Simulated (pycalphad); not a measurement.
CALPHAD calculation (pycalphad, COST 507 light-alloy database (1999)), 1 atm. The database dates from 1999; later assessments differ in places, in temperatures and in the compounds included. Amounts are mole fractions of atoms.

Give the equilibrium state of Zn-4.184Cu (wt.%) at 475 K.

HCP_ZN, fraction 0.728, with 0.61 Cu wt.%; HCP_A3, fraction 0.272, with 13.8 Cu wt.%.

Give the equilibrium state of Zn-4.184Cu (wt.%) at 725 K.


```
T = 725.00 K, P = 101325 Pa, N = 1 mol of atoms
G = -37941 J/mol, H = 16700 J/mol, S = 75.37 J/(mol K)  (SER reference)
chemical potentials (J/mol): Zn -36453, Cu -71046
phase             fraction      x(Zn)      x(Cu)
LIQUID              0.8461     0.9743     0.0257
HCP_A3              0.1539     0.8620     0.1380
```

HCP_A3 is hcp; HCP_ZN is hcp (Zn). In Cu-Zn the hcp model also describes the ε phase near CuZn₄.
